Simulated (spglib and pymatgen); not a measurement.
# Nd2SeO2 in P-3m1

Space group P-3m1 (No. 164); a = b = 4.0009 Å, c = 7.0382 Å, α = β = 90.00°, γ = 120.00°

```tsv
atom	site	symmetry	x	y	z
Nd	2d	3m.	0.3333	0.6667	0.2885
Se	1a	-3m.	0.0000	0.0000	0.0000
O	2d	3m.	0.6667	0.3333	0.3744
```

Problem. List all atoms of the conventional cell.

Solution. 5 atoms, in fractional coordinates:

```
atom       x       y       z
----  ------  ------  ------
Nd    0.3333  0.6667  0.2885
Nd    0.6667  0.3333  0.7115
Se    0.0000  0.0000  0.0000
O     0.3333  0.6667  0.6256
O     0.6667  0.3333  0.3744
```

Coordinates from mp-13971 of the Materials Project (computed, not measured). By spglib and pymatgen, symprec 0.01 Å.
